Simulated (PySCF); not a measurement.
Gas-phase reaction: 3 (CH3)2SiCl2 + 2 C2H3Cl + 2 SiHCl = 5 SiH2Cl2 + 2 C5H8 (cyclic)

Computed with PySCF and rigid-rotor harmonic-oscillator thermochemistry at 1 bar. † marks an energy on the PBE0/def2-TZVP geometry and frequencies; other levels use their own. MP2 freezes the core. All species are closed-shell singlets. B3LYP is the form with VWN-RPA correlation. SiHCl: computed as isolated molecules; such fragments, hydroxides, amides, oligomers or adducts are transient or little studied in the gas. MP2 isn't extrapolated to the basis-set limit; its ΔH°(298 K) is -338.1 kJ in def2-SVP and -299.7 kJ in def2-TZVPP. The harmonic model lacks anharmonicity and excited electronic states, which grow with temperature; levels with a mode under 35 cm⁻¹ are left out. Internal rotation in (CH3)2SiCl2 is treated as a harmonic vibration of one conformer, which makes the entropy rough.

ΔH° and ΔS° at 298 K: B3LYP/def2-TZVP† -247 kJ, -94 J/K; MP2/def2-SVP† -338 kJ, -94 J/K; PBE0/def2-SVP† -296 kJ, -94 J/K; PBE0/def2-TZVP -283 kJ, -94 J/K; r2SCAN/def2-TZVP† -274 kJ, -94 J/K.

Problem. With the heat capacities included, give log10 K (1 bar) at 1000, 1200, 1400, 1800, 2500 K from B3LYP/def2-TZVP†, MP2/def2-SVP†, PBE0/def2-SVP†, PBE0/def2-TZVP, r2SCAN/def2-TZVP†.

Solution. 
| T (K) | B3LYP/def2-TZVP† | MP2/def2-SVP† | PBE0/def2-SVP† | PBE0/def2-TZVP | r2SCAN/def2-TZVP† |
|---|---|---|---|---|---|
| 1000 | 6.9 | 11.7 | 9.5 | 8.8 | 8.3 |
| 1200 | 4.6 | 8.6 | 6.8 | 6.2 | 5.8 |
| 1400 | 3.0 | 6.4 | 4.8 | 4.3 | 4.0 |
| 1800 | 0.9 | 3.5 | 2.3 | 1.9 | 1.6 |
| 2500 | -1.2 | 0.7 | -0.2 | -0.5 | -0.7 |
